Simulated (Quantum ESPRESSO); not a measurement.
Input and output of a self-consistent single point for ZnF2 (P4_2/mnm, 6 atoms in the cell) (Quantum ESPRESSO)

Method: PBE, PSlibrary ultrasoft (PBE) pseudopotentials (plane waves; Quantum ESPRESSO 7.5).

The input file:

```fortran
&CONTROL
  calculation = 'scf'
  prefix = 'pwscf'
  outdir = './out'
  pseudo_dir = './'
  tprnfor = .true.
  tstress = .true.
/
&SYSTEM
  ibrav = 6
  celldm(1) = 9.0125782096
  celldm(3) = 0.666155754855
  nat = 6
  ntyp = 2
  ecutwfc = 55
  ecutrho = 330
  occupations = 'smearing'
  smearing = 'fd'
  degauss = 0.00147
/
&ELECTRONS
  conv_thr = 1e-10
/
ATOMIC_SPECIES
Zn    65.3800  Zn.pbe-dn-rrkjus_psl.1.0.0.UPF
F     18.9984  F.pbe-n-rrkjus_psl.1.0.0.UPF
ATOMIC_POSITIONS {angstrom}
Zn    2.3846255000    2.3846255000    1.5885320000
Zn    0.0000000000    0.0000000000    0.0000000000
F     3.3235002519    3.3235002519    0.0000000000
F     1.4457507481    1.4457507481    0.0000000000
F     3.8303762481    0.9388747519    1.5885320000
F     0.9388747519    3.8303762481    1.5885320000
K_POINTS {automatic}
5 5 7  0 0 0
```

Log, with long lists cut:

```
     file Zn.pbe-dn-rrkjus_psl.1.0.0.UPF: wavefunction(s)  3D renormalized
     file F.pbe-n-rrkjus_psl.1.0.0.UPF: wavefunction(s)  2S renormalized
     G-vector sticks info
     --------------------
     sticks:   dense  smooth     PW     G-vecs:    dense   smooth      PW
     Sum        2129    1433    421                49435    26925    4227

     bravais-lattice index     =            6
     lattice parameter (alat)  =       9.0126  a.u.
     unit-cell volume          =     487.6665 (a.u.)^3
     number of atoms/cell      =            6
     number of atomic types    =            2
     number of electrons       =        52.00
     number of Kohn-Sham states=           31
     kinetic-energy cutoff     =      55.0000  Ry
     charge density cutoff     =     330.0000  Ry
     scf convergence threshold =      1.0E-10
     mixing beta               =       0.7000
     number of iterations used =            8  plain     mixing
     Exchange-correlation= PBE
                           (   1   4   3   4   0   0   0)

     crystal axes: (cart. coord. in units of alat)
               a(1) = (   1.000000   0.000000   0.000000 )
               a(2) = (   0.000000   1.000000   0.000000 )
               a(3) = (   0.000000   0.000000   0.666156 )

     reciprocal axes: (cart. coord. in units 2 pi/alat)
               b(1) = (  1.000000  0.000000  0.000000 )
               b(2) = (  0.000000  1.000000  0.000000 )
               b(3) = (  0.000000  0.000000  1.501150 )

     ./Zn.pbe-dn-rrkjus_psl.1.0.0.UPF
     Pseudo is Ultrasoft + core correction, Zval = 12.0
     Using radial grid of 1201 points,  6 beta functions with:
     Q(r) pseudized with 0 coefficients

     ./F.pbe-n-rrkjus_psl.1.0.0.UPF
     Pseudo is Ultrasoft + core correction, Zval =  7.0
     Using radial grid of 1105 points,  4 beta functions with:
     Q(r) pseudized with 0 coefficients

     atomic species   valence    mass     pseudopotential
     Zn               12.00    65.38000     Zn( 1.00)
     F                 7.00    18.99840     F ( 1.00)

     16 Sym. Ops., with inversion, found ( 8 have fractional translation)

   Cartesian axes

     site n.     atom                  positions (alat units)
         1        Zn     tau(   1) = (   0.5000000   0.5000000   0.3330779  )
         2        Zn     tau(   2) = (   0.0000000   0.0000000   0.0000000  )
         3        F      tau(   3) = (   0.6968600   0.6968600   0.0000000  )
         4        F      tau(   4) = (   0.3031400   0.3031400   0.0000000  )
         5        F      tau(   5) = (   0.8031400   0.1968600   0.3330779  )
         6        F      tau(   6) = (   0.1968600   0.8031400   0.3330779  )

     number of k points=    24  Fermi-Dirac smearing, width (Ry)=  0.0015
                       cart. coord. in units 2pi/alat
        k(    1) = (   0.0000000   0.0000000   0.0000000), wk =   0.0114286
        k(    2) = (   0.0000000   0.0000000   0.2144501), wk =   0.0228571
        k(    3) = (   0.0000000   0.0000000   0.4289001), wk =   0.0228571
   [... 21 lines left out ...]

     Dense  grid:    49435 G-vectors     FFT dimensions: (  54,  54,  36)

     Smooth grid:    26925 G-vectors     FFT dimensions: (  48,  48,  30)

     Initial potential from superposition of free atoms

     starting charge      51.9929, renormalised to      52.0000

     Self-consistent Calculation

     iteration #  1     ecut=    55.00 Ry     beta= 0.70
     Davidson diagonalization with overlap
     ethr =  1.00E-02,  avg # of iterations =  2.6

     total energy              =    -491.65378470 Ry
     estimated scf accuracy    <       0.59097868 Ry

     iteration #  2     ecut=    55.00 Ry     beta= 0.70
     Davidson diagonalization with overlap
     ethr =  1.14E-03,  avg # of iterations =  2.0

     total energy              =    -491.81277431 Ry
     estimated scf accuracy    <       0.48099071 Ry

     iteration #  3     ecut=    55.00 Ry     beta= 0.70
     Davidson diagonalization with overlap
     ethr =  9.25E-04,  avg # of iterations =  2.0

     total energy              =    -491.90571157 Ry
     estimated scf accuracy    <       0.00613565 Ry

   [... 5 blocks of this kind left out ...]

     iteration #  9     ecut=    55.00 Ry     beta= 0.70
     Davidson diagonalization with overlap
     ethr =  2.63E-11,  avg # of iterations =  4.5

     total energy              =    -491.90838528 Ry
     estimated scf accuracy    <          6.2E-10 Ry

     iteration # 10     ecut=    55.00 Ry     beta= 0.70
     Davidson diagonalization with overlap
     ethr =  1.19E-12,  avg # of iterations =  2.4

     End of self-consistent calculation

          k = 0.0000 0.0000 0.0000 (  3363 PWs)   bands (ev):

   -18.3473 -17.6504 -17.6504 -17.6131  -2.6806  -1.9081  -1.1821  -1.1821
    -1.0672   0.0891   0.0891   0.1371   0.2024   0.2192   0.2368   0.2368
     0.2907   0.6714   1.3453   1.6233   1.8488   1.8488   2.1916   2.8472
     2.8472   3.1485   6.6197  12.2758  12.8211  12.8211  16.6104

          k = 0.0000 0.0000 0.2145 (  3362 PWs)   bands (ev):

   -18.2872 -17.6422 -17.6422 -17.6219  -2.5249  -1.8450  -1.2058  -1.2058
    -0.9606  -0.3294   0.0313   0.1173   0.1173   0.2024   0.2631   0.2631
     0.2836   0.9839   1.0748   1.6099   1.8526   1.8526   2.1064   2.6200
     2.6200   3.0026   7.2928  12.3697  13.3455  13.3455  16.4767

   [... 22 blocks of this kind left out ...]

     the Fermi energy is     3.8132 ev

!    total energy              =    -491.90838528 Ry
     estimated scf accuracy    <          7.5E-11 Ry
     smearing contrib. (-TS)   =      -0.00000000 Ry
     internal energy E=F+TS    =    -491.90838528 Ry

     The total energy is F=E-TS. E is the sum of the following terms:
     one-electron contribution =    -238.48471870 Ry
     hartree contribution      =     168.91391444 Ry
     xc contribution           =    -133.12592067 Ry
     ewald contribution        =    -289.21166035 Ry

     convergence has been achieved in  10 iterations

     Forces acting on atoms (cartesian axes, Ry/au):

     atom    1 type  1   force =     0.00000000    0.00000000   -0.00000000
     atom    2 type  1   force =     0.00000000    0.00000000    0.00000000
     atom    3 type  2   force =    -0.00094616   -0.00094616   -0.00000000
     atom    4 type  2   force =     0.00094616    0.00094616    0.00000000
     atom    5 type  2   force =     0.00094616   -0.00094616   -0.00000000
     atom    6 type  2   force =    -0.00094616    0.00094616   -0.00000000

     Total force =     0.002676     Total SCF correction =     0.000003

          total   stress  (Ry/bohr**3)                   (kbar)     P=       -0.34
   0.00000202   0.00000000   0.00000000            0.30        0.00        0.00
   0.00000000   0.00000202   0.00000000            0.00        0.30        0.00
   0.00000000   0.00000000  -0.00001107            0.00        0.00       -1.63

   JOB DONE.
```

The run converged in 10 iterations.

The starting cell comes from a database of computed structures (which also holds hypothetical and non-ambient phases and stackings), without a prior relaxation at this level. Its lattice was rescaled by a random factor within 2.5 % of one.
